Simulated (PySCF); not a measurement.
cyanogen (C2N2), singlet, at a GFN2-xTB geometry. Base run: DF-CAMB3LYP/6-31G (PySCF).

Here is a job for PySCF.
```python
from pyscf import gto, scf, dft

mol = gto.Mole()
mol.atom = '''
    N    -0.00000000   -0.00000000   -1.83510915
    C    -0.00000000   -0.00000000   -0.68909940
    C     0.00000000    0.00000000    0.68909940
    N     0.00000000    0.00000000    1.83510915
'''
mol.basis = '6-31g'
mol.verbose = 4
mol.build()

mf = dft.RKS(mol)
mf.xc = 'camb3lyp'
mf = mf.density_fit(auxbasis='def2-universal-jkfit')
mf.kernel()
mf.analyze()
```

Variants of this job, named by their change:

| change | basis functions | E (Eh) | HOMO (eV) | HOMO-LUMO gap (eV) |
|---|---|---|---|---|
| base | 36 | -185.49545 | -11.96 | 11.06 |
| basis = pcseg-0 | 36 | -185.08089 | -12.26 | 11.13 |
| basis = 3-21G | 36 | … | … | … |
| basis = LANL2DZ | 36 | … | … | … |
| basis = 6-31G* | 56 | -185.55579 | -11.77 | 10.84 |
| basis = 6-31G** | 56 | -185.55579 | -11.77 | 10.84 |
| basis = pc-1 | 56 | … | … | 10.84 |
| basis = 6-31+G* | 72 | -185.56398 | -12.06 | 10.77 |
| basis = aug-pcseg-1 | … | … | … | 10.76 |
| basis = def2-TZVPP | 124 | -185.63785 | -12.06 | 10.76 |
| basis = def2-TZVP | 124 | -185.63785 | -12.06 | 10.76 |
| basis = def2-TZVPD | 148 | -185.63837 | -12.06 | 10.74 |
| basis = def2-QZVPP | 228 | -185.64839 | -12.07 | 10.74 |

Task: Some entries are withheld; supply them.

Result: 
- basis = 3-21G, E (Eh): -184.53998
- basis = 3-21G, HOMO (eV): -11.80
- basis = 3-21G, HOMO-LUMO gap (eV): 11.20
- basis = LANL2DZ, E (Eh): -185.50906
- basis = LANL2DZ, HOMO (eV): -12.20
- basis = LANL2DZ, HOMO-LUMO gap (eV): 11.07
- basis = pc-1, E (Eh): -185.53534
- basis = pc-1, HOMO (eV): -12.09
- basis = aug-pcseg-1, basis functions: 92
- basis = aug-pcseg-1, E (Eh): -185.53957
- basis = aug-pcseg-1, HOMO (eV): -12.10

Totals compare only among sets that treat the same electrons; sets with core potentials leave the core out.
